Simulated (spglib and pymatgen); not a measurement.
Space group P-1 (No. 2); a = 5.569 Å, b = 5.890 Å, c = 7.768 Å, α = 110.49°, β = 96.15°, γ = 105.98°

| atom | site | symmetry | x | y | z |
|---|---|---|---|---|---|
| Na | 1a | -1 | 0.0000 | 0.0000 | 0.0000 |
| Zr | 2i | 1 | 0.5158 | 0.7320 | 0.2370 |
| Cu | 1g | -1 | 0.0000 | 0.5000 | 0.5000 |
| F | 2i | 1 | 0.2486 | 0.8221 | 0.1136 |
| F | 2i | 1 | 0.8094 | 0.0552 | 0.2822 |
| F | 2i | 1 | 0.2408 | 0.5163 | 0.3415 |
| F | 2i | 1 | 0.3470 | 0.3392 | 0.0239 |
| F | 2i | 1 | 0.2220 | 0.3999 | 0.6503 |
| F | 1f | -1 | 0.5000 | 0.0000 | 0.5000 |

Question: Decompose the zone-centre vibrations into irreducible representations and say which are IR or Raman active.

Answer: Point group -1, 15 atoms in the primitive cell, 45 modes. Γ = 18Ag + 27Au. Acoustic: 3Au. IR active: 24Au. Raman active: 18Ag. Silent: none. (Labels as in phonopy's character tables, standard setting.)

The structure is the DFT-relaxed one (GGA, GGA+U or r2SCAN) of Materials Project entry mp-559126. Analysis: spglib and pymatgen, 0.01 Å.
